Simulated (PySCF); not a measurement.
Gas-phase reaction: 2 CHCl2 + 3 C4H10 (n-butane) → C2Cl4 + 4 C3H8

Method: PySCF energies (xtb for GFN2) plus ideal-gas RRHO corrections (1 bar). † marks an energy on the PBE0/def2-TZVP geometry and frequencies; other levels use their own. MP2 freezes the core. 6-31G* has spherical d functions here. Open shells (unrestricted): CHCl2 (multiplicity 2); the rest are closed-shell singlets. GFN2 has no spin-polarisation term. CHCl2: computed as isolated molecules; such fragments, hydroxides, amides, oligomers or adducts are transient or little studied in the gas. MP2 isn't extrapolated to the basis-set limit.

| level | ΔH°(298 K), kJ |
|---|---|
| BLYP/def2-TZVP† | (withheld) |
| GFN2-xTB | (withheld) |
| HF/6-31G* | -118 |
| HF/def2-TZVP† | -118 |
| M06-2X/def2-TZVP† | -237 |
| MP2/def2-TZVPP† | -267 |
| PBE/def2-SVP | (withheld) |
| PBE0/def2-SVP† | (withheld) |
| LDA/def2-TZVP† | -254 |

Some entries are withheld; supply them.


- BLYP/def2-TZVP†, ΔH°(298 K), kJ: -222
- GFN2-xTB, ΔH°(298 K), kJ: -305
- PBE/def2-SVP, ΔH°(298 K), kJ: -230
- PBE0/def2-SVP†, ΔH°(298 K), kJ: -215
